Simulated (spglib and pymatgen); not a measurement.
```yaml
crystal:
  lattice:
    - [3.71571, 0.00000, 0.00000]
    - [0.00000, 2.24723, 3.01240]
    - [0.00000, -2.24723, 3.01240]
  atoms:
    - { symbol: Sm, position: [0.00000, 0.00334, 0.00334] }
    - { symbol: Co, position: [0.50000, 0.38873, 0.38873] }
    - { symbol: C, position: [0.50000, 0.84946, 0.54346] }
    - { symbol: C, position: [0.50000, 0.54346, 0.84946] }
```

**Question.** Give the reciprocal lattice vectors (with 2π) and the volume of the Brillouin zone.

**Answer.** rows in 1/Å:
```
 1.6910   0.0000   0.0000
 0.0000   1.3980   1.0429
 0.0000  -1.3980   1.0429
```

Zone volume 4.931 Å⁻³.

**Question.** Reduce the Γ-centred 10×10×10 Monkhorst–Pack mesh by symmetry and time reversal: how many points are left?

**Answer.** 186 of 1000.

Structure: Materials Project mp-999190, relaxed with DFT. Worked out with spglib and pymatgen to 0.01 Å.
